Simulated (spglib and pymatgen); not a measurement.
Simulated powder pattern, Co Kα, λ = 1.79026 Å (kinematic, ideal powder, no thermal factors, no anomalous dispersion; the 14 strongest lines at most, above 1 %, up to 2θ = 90°):

| 2θ (°) | I/Imax (%) |
|---|---|
| 20.75 | 9.0 |
| 24.78 | 8.0 |
| 31.49 | 5.6 |
| 32.53 | 100 |
| 35.32 | 39 |
| 41.32 | 12 |
| 42.22 | 17 |
| 50.82 | 7.7 |
| 51.53 | 11 |
| 56.19 | 19 |
| 66.34 | 11 |
| 68.14 | 5.6 |
| 69.76 | 6.1 |
| 71.08 | 11 |

### Question
Which structure gives this pattern?
(A) TlCdI3, Pnma (No. 62), a = 10.3958 Å, b = 4.4974 Å, c = 16.6377 Å, α = β = γ = 90.00°
(B) Tl2TeI6, P2₁/c (No. 14), a = 7.9163 Å, b = 8.5151 Å, c = 13.7559 Å, α = γ = 90.00°, β = 124.59°
(C) Tl4CrI6, P4/mnc (No. 128), a = b = 9.3297 Å, c = 9.9419 Å, α = β = γ = 90.00°
(D) Tl4HgI6, P4/mnc (No. 128), a = b = 9.6160 Å, c = 9.5131 Å, α = β = γ = 90.00°

### Answer
C, Tl4CrI6, P4/mnc (No. 128), a = b = 9.3297 Å, c = 9.9419 Å, α = β = γ = 90.00°

Other candidates: Tl4HgI6, DFT-relaxed, Materials Project mp-27375; TlCdI3, DFT-relaxed, Materials Project mp-27252; Tl2TeI6, DFT-relaxed, Materials Project mp-31077.

Structure: Materials Project mp-567325, relaxed with DFT. Worked out with spglib and pymatgen to 0.01 Å.
